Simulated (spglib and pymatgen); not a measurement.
**Mg₃Tl: a form to analyse**

```yaml
crystal:
  lattice:
    - [-2.24803, 2.24803, 4.49348]
    - [2.24803, -2.24803, 4.49348]
    - [2.24803, 2.24803, -4.49348]
  atoms:
    - { symbol: Mg, position: [0.50000, 0.50000, 0.00000] }
    - { symbol: Mg, position: [0.75000, 0.25000, 0.50000] }
    - { symbol: Mg, position: [0.25000, 0.75000, 0.50000] }
    - { symbol: Tl, position: [0.00000, 0.00000, 0.00000] }
```

### Question
Give the reciprocal lattice vectors (with 2π) and the volume of the Brillouin zone.

### Answer
rows in 1/Å:
```
0.0000  1.3975  0.6991
1.3975  0.0000  0.6991
1.3975  1.3975  0.0000
```

Zone volume 2.731 Å⁻³.

### Question
Reduce the Γ-centred 7×7×7 Monkhorst–Pack mesh by symmetry and time reversal: how many points are left?

### Answer
40 of 343.

Structure: Materials Project mp-1185792, relaxed with DFT. Analysis: spglib and pymatgen, 0.01 Å.
